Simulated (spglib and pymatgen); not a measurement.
Space group Fd-3m, origin choice 1 (No. 227); a = b = c = 10.297 Å, α = β = γ = 90.00°

```json
[
 {"atom": "Ir", "site": "16c", "symmetry": ".-3m", "x": "0.1250", "y": "0.1250", "z": "0.1250"},
 {"atom": "Pb", "site": "16d", "symmetry": ".-3m", "x": "0.6250", "y": "0.6250", "z": "0.6250"},
 {"atom": "O", "site": "48f", "symmetry": "2.mm", "x": "0.0000", "y": "0.0000", "z": "0.2054"},
 {"atom": "O", "site": "8b", "symmetry": "-43m", "x": "0.5000", "y": "0.5000", "z": "0.5000"}
]
```

**Question.** Do the factor-group analysis of the Γ-point phonons.

**Answer.** Point group m-3m, 22 atoms in the primitive cell, 66 modes. Γ = A1g + Eg + 2T1g + 4T2g + 3A2u + 3Eu + 8T1u + 4T2u. Acoustic: T1u. IR active: 7T1u. Raman active: A1g + Eg + 4T2g. Silent: 2T1g + 3A2u + 3Eu + 4T2u. (Labels as in phonopy's character tables, standard setting.)

**Question.** Which tensor components does the point group allow?

**Answer.** 
- Point group: m-3m
- Centre of inversion: yes
- Chiral (Sohncke) group: no
- Spontaneous polarisation: forbidden
- Dielectric tensor: 1 independent; non-zero ε11, ε22, ε33
- Piezoelectric tensor: all zero
- Elastic tensor: 3 independent; non-zero C11, C12, C13, C22, C23, C33, C44, C55, C66

(Cartesian frame: a along x, b in the xy plane; Voigt indices.)

The structure is the DFT-relaxed one (GGA, GGA+U or r2SCAN) of Materials Project entry mp-1190246. Analysis: spglib and pymatgen, 0.01 Å.
